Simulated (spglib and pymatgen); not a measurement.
Space group Pnma (No. 62); a = 7.4914 Å, b = 10.1166 Å, c = 6.6181 Å, α = 90.00°, β = 90.00°, γ = 90.00°

```tsv
atom	site	symmetry	x	y	z
La	8d	1	0.1703	0.0703	0.1739
La	4c	.m.	0.0445	0.2500	0.6516
Os	4c	.m.	0.3810	0.2500	0.4471
```

### Question
Which reflections appear in the electron diffraction pattern down [011]?

### Answer
one of each Friedel pair, out to 0.54 1/Å (kinematic intensities, thin crystal, no double diffraction; above 0.5 % of the strongest):

```tsv
hkl	g (1/Å)	d (Å)	I (%)
0 1 -1	0.181	5.538	8.3
1 1 -1	0.225	4.453	20
1 -1 1	0.225	4.453	20
200	0.267	3.746	3.0
2 1 -1	0.322	3.103	100
2 -1 1	0.322	3.103	100
0 2 -2	0.361	2.769	97
1 2 -2	0.385	2.597	72
1 -2 2	0.385	2.597	72
3 1 -1	0.439	2.276	73
3 -1 1	0.439	2.276	73
2 2 -2	0.449	2.227	18
2 -2 2	0.449	2.227	18
400	0.534	1.873	71
3 2 -2	0.539	1.854	2.4
3 -2 2	0.539	1.854	2.4
```

Structure: Materials Project mp-1189101, relaxed with DFT. Analysis: spglib and pymatgen, 0.01 Å.
